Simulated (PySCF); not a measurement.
Gas-phase reaction: SnHCl + 3 Cl = SnCl3 + HCl

Method: PySCF energies plus ideal-gas RRHO corrections (1 bar). † marks an energy on the PBE0/def2-TZVP geometry and frequencies; other levels use their own. CCSD(T) freezes the core. Open shells (unrestricted): Cl (multiplicity 2, electronic degeneracy 6), SnCl3 (multiplicity 2); the rest are closed-shell singlets. Spin-orbit splitting is ignored; it lowers the true energy and changes the entropy of Cl. B3LYP is the form with VWN-RPA correlation. Sn: scalar-relativistic def2 core potential, no spin-orbit coupling. SnHCl, SnCl3: computed as isolated molecules; such fragments, hydroxides, amides, oligomers or adducts are transient or little studied in the gas. CCSD(T) isn't extrapolated to the basis-set limit. The harmonic model lacks anharmonicity and excited electronic states, which grow with temperature; levels with a mode under 35 cm⁻¹ are left out. Soft modes under 120 cm⁻¹ make the harmonic entropy rough for SnCl3.

```
level               ΔE electronic, kJ  ΔH°(298 K), kJ  ΔS°(298 K), J/K  ΔG°(1200 K), kJ
------------------  -----------------  --------------  ---------------  ---------------
B3LYP/def2-TZVP†                 -711            -704             -240             -414
BLYP/def2-TZVP†                  -710            -702             -240             -413
CCSD(T)/def2-SVP†                -670            -662             -240             -373
HF/def2-TZVP†                    -541            -533             -240             -243
M06-2X/def2-TZVP†                -787            -779             -240             -489
PBE/def2-TZVP†                   -777            -770             -240             -480
PBE0/def2-QZVP†                  -763            -755             -240             -465
PBE0/def2-SVP†                   -743            -736             -240             -446
PBE0/def2-TZVP                   -758            -751             -240             -461
LDA/def2-TZVP†                   -900            -892             -240             -603
ωB97M-V/def2-TZVP†               -762            -755             -240             -465
```
ΔH° is lowest at LDA/def2-TZVP† and highest at HF/def2-TZVP†. No reference value is set beside these.
